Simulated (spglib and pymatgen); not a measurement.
Space group I-42m (No. 121); a = b = 8.6794 Å, c = 7.1009 Å, α = β = γ = 90.00°

```csv
atom,site,symmetry,x,y,z
Mn,2b,-42m,0.0000,0.0000,0.5000
Tl,4c,222.,0.0000,0.5000,0.0000
Sn,2a,-42m,0.0000,0.0000,0.0000
Te,8i,..m,0.1761,0.1761,0.2537
```

**Question.** List all atoms of the conventional cell.

**Answer.** 16 atoms, in fractional coordinates:

```
atom       x       y       z
----  ------  ------  ------
Mn    0.0000  0.0000  0.5000
Mn    0.5000  0.5000  0.0000
Tl    0.0000  0.5000  0.0000
Tl    0.0000  0.5000  0.5000
Tl    0.5000  0.0000  0.0000
Tl    0.5000  0.0000  0.5000
Sn    0.0000  0.0000  0.0000
Sn    0.5000  0.5000  0.5000
Te    0.1761  0.1761  0.2537
Te    0.1761  0.8239  0.7463
Te    0.3239  0.3239  0.7537
Te    0.3239  0.6761  0.2463
Te    0.6761  0.3239  0.2463
Te    0.6761  0.6761  0.7537
Te    0.8239  0.1761  0.7463
Te    0.8239  0.8239  0.2537
```

Coordinates from mp-569859 of the Materials Project (computed, not measured). (spglib and pymatgen; tolerance 0.01 Å.)
